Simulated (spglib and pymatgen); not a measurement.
## Li$_{5}$Sn$_{2}$: one structure

The cell below is in an arbitrary setting: basis, origin, orientation and order of atoms are not standard.

```
CELL_PARAMETERS angstrom
      3.90200   -12.75588     1.01010
     -4.13907    19.08247     2.18316
     -4.02807     5.81818     0.44977
ATOMIC_POSITIONS crystal
  Li 0.40963 0.77089 0.80094
  Li 0.40963 0.48513 0.80094
  Li 0.40963 0.91613 0.80094
  Li 0.40963 0.62564 0.80094
  Li 0.40963 0.05665 0.80094
  Sn 0.40963 0.34427 0.80094
  Sn 0.40963 0.19751 0.80094
```

Determine the space group and list the independent atoms.

Trigonal, point group -3m, Pearson symbol hR7; the primitive cell holds 7 atoms. Sites, in one of the equivalent choices of origin:

Space group R-3m, hexagonal axes (No. 166); a = b = 4.7071 Å, c = 19.6479 Å, α = β = 90.00°, γ = 120.00°

```json
[
 {"atom": "Li", "site": "3b", "symmetry": "-3m", "x": "0.0000", "y": "0.0000", "z": "0.5000"},
 {"atom": "Li", "site": "6c", "symmetry": "3m", "x": "0.0000", "y": "0.0000", "z": "0.3548"},
 {"atom": "Li", "site": "6c", "symmetry": "3m", "x": "0.0000", "y": "0.0000", "z": "0.2142"},
 {"atom": "Sn", "site": "6c", "symmetry": "3m", "x": "0.0000", "y": "0.0000", "z": "0.0734"}
]
```

Coordinates from mp-30766 of the Materials Project (computed, not measured). (spglib and pymatgen; tolerance 0.01 Å.)
